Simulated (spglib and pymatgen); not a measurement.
# MoPb2O5: a form to analyse

Space group C2/m (No. 12); a = 14.2320 Å, b = 5.8172 Å, c = 7.3528 Å, α = γ = 90.00°, β = 113.51°

```json
[
 {"atom": "Mo", "site": "4i", "symmetry": "m", "x": "0.1693", "y": "0.0000", "z": "0.6596"},
 {"atom": "Pb", "site": "4i", "symmetry": "m", "x": "0.0124", "y": "0.5000", "z": "0.2554"},
 {"atom": "Pb", "site": "4i", "symmetry": "m", "x": "0.1365", "y": "0.0000", "z": "0.1127"},
 {"atom": "O", "site": "4g", "symmetry": "2", "x": "0.0000", "y": "0.2530", "z": "0.0000"},
 {"atom": "O", "site": "4i", "symmetry": "m", "x": "0.2998", "y": "0.0000", "z": "0.6946"},
 {"atom": "O", "site": "8j", "symmetry": "1", "x": "0.3542", "y": "0.2578", "z": "0.2211"},
 {"atom": "O", "site": "4i", "symmetry": "m", "x": "0.0897", "y": "0.0000", "z": "0.4002"}
]
```

Question: Which lines does a powder of this crystal give with Cu Kα radiation (λ = 1.54184 Å)?

Answer: Simulated powder pattern, Cu Kα, λ = 1.54184 Å (kinematic, ideal powder, no thermal factors, no anomalous dispersion; the 30 strongest lines at most, above 1 %, up to 2θ = 90°):

```json
[
 {"2θ (°)": "13.13", "d (Å)": "6.742", "I/Imax (%)": "10", "hkl": "(001)"},
 {"2θ (°)": "13.57", "d (Å)": "6.525", "I/Imax (%)": "14", "hkl": "(200)"},
 {"2θ (°)": "14.65", "d (Å)": "6.047", "I/Imax (%)": "6.9", "hkl": "(-2 0 1)"},
 {"2θ (°)": "25.57", "d (Å)": "3.484", "I/Imax (%)": "100", "hkl": "(310)"},
 {"2θ (°)": "26.44", "d (Å)": "3.371", "I/Imax (%)": "12", "hkl": "(002)"},
 {"2θ (°)": "28.97", "d (Å)": "3.082", "I/Imax (%)": "69", "hkl": "(-1 1 2)"},
 {"2θ (°)": "29.55", "d (Å)": "3.023", "I/Imax (%)": "15", "hkl": "(-4 0 2)"},
 {"2θ (°)": "30.44", "d (Å)": "2.936", "I/Imax (%)": "25", "hkl": "(-3 1 2)"},
 {"2θ (°)": "30.74", "d (Å)": "2.909", "I/Imax (%)": "36", "hkl": "(020)"},
 {"2θ (°)": "34.47", "d (Å)": "2.602", "I/Imax (%)": "17", "hkl": "(202)"},
 {"2θ (°)": "35.10", "d (Å)": "2.557", "I/Imax (%)": "8.1", "hkl": "(-5 1 1)"},
 {"2θ (°)": "37.78", "d (Å)": "2.381", "I/Imax (%)": "11", "hkl": "(510)"},
 {"2θ (°)": "39.33", "d (Å)": "2.291", "I/Imax (%)": "13", "hkl": "(-6 0 2)"},
 {"2θ (°)": "40.98", "d (Å)": "2.202", "I/Imax (%)": "7.6", "hkl": "(022)+(-1 1 3)"},
 {"2θ (°)": "41.52", "d (Å)": "2.175", "I/Imax (%)": "10", "hkl": "(600)"},
 {"2θ (°)": "43.16", "d (Å)": "2.096", "I/Imax (%)": "19", "hkl": "(-4 2 2)"},
 {"2θ (°)": "46.85", "d (Å)": "1.939", "I/Imax (%)": "20", "hkl": "(222)"},
 {"2θ (°)": "50.03", "d (Å)": "1.823", "I/Imax (%)": "7.6", "hkl": "(-4 0 4)"},
 {"2θ (°)": "50.73", "d (Å)": "1.800", "I/Imax (%)": "13", "hkl": "(-6 2 2)"},
 {"2θ (°)": "51.61", "d (Å)": "1.771", "I/Imax (%)": "15", "hkl": "(330)"},
 {"2θ (°)": "52.54", "d (Å)": "1.742", "I/Imax (%)": "7.1", "hkl": "(620)"},
 {"2θ (°)": "53.57", "d (Å)": "1.711", "I/Imax (%)": "13", "hkl": "(-1 3 2)"},
 {"2θ (°)": "54.36", "d (Å)": "1.688", "I/Imax (%)": "10", "hkl": "(-1 1 4)"},
 {"2θ (°)": "54.69", "d (Å)": "1.678", "I/Imax (%)": "10", "hkl": "(512)"},
 {"2θ (°)": "58.58", "d (Å)": "1.576", "I/Imax (%)": "6.8", "hkl": "(711)"},
 {"2θ (°)": "59.58", "d (Å)": "1.552", "I/Imax (%)": "11", "hkl": "(-7 1 4)"},
 {"2θ (°)": "59.87", "d (Å)": "1.545", "I/Imax (%)": "10", "hkl": "(-4 2 4)"},
 {"2θ (°)": "60.73", "d (Å)": "1.525", "I/Imax (%)": "7.4", "hkl": "(-9 1 2)"},
 {"2θ (°)": "64.02", "d (Å)": "1.454", "I/Imax (%)": "6.2", "hkl": "(040)"},
 {"2θ (°)": "76.98", "d (Å)": "1.239", "I/Imax (%)": "5.3", "hkl": "(-7 3 4)+(-6 4 1)"}
]
```

Structure: Materials Project mp-21138, relaxed with DFT. By spglib and pymatgen, symprec 0.01 Å.
